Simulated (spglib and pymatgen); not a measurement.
```cif
data_AgF3Zn
_chemical_formula_sum 'Zn1 Ag1 F3'
_space_group_name_H-M_alt 'Pm-3m'
_space_group_IT_number 221
_space_group_name_Hall '-P 4 2 3'
_cell_length_a 4.07308
_cell_length_b 4.07308
_cell_length_c 4.07308
_cell_angle_alpha 90.000
_cell_angle_beta 90.000
_cell_angle_gamma 90.000
loop_
_atom_site_label
_atom_site_type_symbol
_atom_site_symmetry_multiplicity
_atom_site_Wyckoff_symbol
_atom_site_fract_x
_atom_site_fract_y
_atom_site_fract_z
_atom_site_occupancy
Zn1 Zn 1 b 0.50000 0.50000 0.50000 1
Ag1 Ag 1 a 0.00000 0.00000 0.00000 1
F1 F 3 c 0.00000 0.50000 0.50000 1
```

**Question.** With the formal charges Zn +2, Ag +1, F -1, give the electrostatic site potentials and the Ewald energy per formula unit.

**Answer.** Ewald energy -43.76 eV per ZnAgF3 (-4222 kJ/mol). Potentials: Zn (1b) -21.88 V, Ag (1a) -9.52 V, F (3c) 11.41 V (zero of potential: the cell average). This is the point-charge term alone, without repulsion, polarisation or covalency.

The structure is the DFT-relaxed one (GGA, GGA+U or r2SCAN) of Materials Project entry mp-14099. By spglib and pymatgen, symprec 0.01 Å.
